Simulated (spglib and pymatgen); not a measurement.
Simulated powder pattern, Cu Kα, λ = 1.54184 Å (kinematic, ideal powder, no thermal factors, no anomalous dispersion; the 14 strongest lines at most, above 1 %, up to 2θ = 90°):

```json
[
 {"2θ (°)": "10.83", "I/Imax (%)": "24"},
 {"2θ (°)": "16.47", "I/Imax (%)": "20"},
 {"2θ (°)": "22.57", "I/Imax (%)": "26"},
 {"2θ (°)": "22.84", "I/Imax (%)": "32"},
 {"2θ (°)": "28.79", "I/Imax (%)": "46"},
 {"2θ (°)": "28.80", "I/Imax (%)": "100"},
 {"2θ (°)": "29.43", "I/Imax (%)": "90"},
 {"2θ (°)": "30.61", "I/Imax (%)": "66"},
 {"2θ (°)": "31.38", "I/Imax (%)": "39"},
 {"2θ (°)": "37.81", "I/Imax (%)": "20"},
 {"2θ (°)": "40.88", "I/Imax (%)": "19"},
 {"2θ (°)": "44.41", "I/Imax (%)": "34"},
 {"2θ (°)": "52.92", "I/Imax (%)": "19"},
 {"2θ (°)": "54.28", "I/Imax (%)": "24"}
]
```

Problem. Which structure gives this pattern?
(A) Sr2CuH6, Cmce (No. 64), a = 13.5768 Å, b = 5.4558 Å, c = 5.4633 Å, α = β = γ = 90.00°
(B) Sr2Mg3H10, C2/m (No. 12), a = 17.5317 Å, b = 5.7012 Å, c = 7.4850 Å, α = γ = 90.00°, β = 111.21°
(C) SrMgF4, Cmcm (No. 63), a = 4.0770 Å, b = 15.0274 Å, c = 5.6009 Å, α = β = γ = 90.00°
(D) Sr11(MgSi5)2, C2/m (No. 12), a = 19.7382 Å, b = 4.7611 Å, c = 14.9026 Å, α = γ = 90.00°, β = 112.19°

Solution. B, Sr2Mg3H10, C2/m (No. 12), a = 17.5317 Å, b = 5.7012 Å, c = 7.4850 Å, α = γ = 90.00°, β = 111.21°

Other candidates: Sr2CuH6, DFT-relaxed, Materials Project mp-1147709; Sr11(MgSi5)2, DFT-relaxed, Materials Project mp-573908; SrMgF4, DFT-relaxed, Materials Project mp-15316.

Coordinates from mp-707440 of the Materials Project (computed, not measured). Analysis: spglib and pymatgen, 0.01 Å.
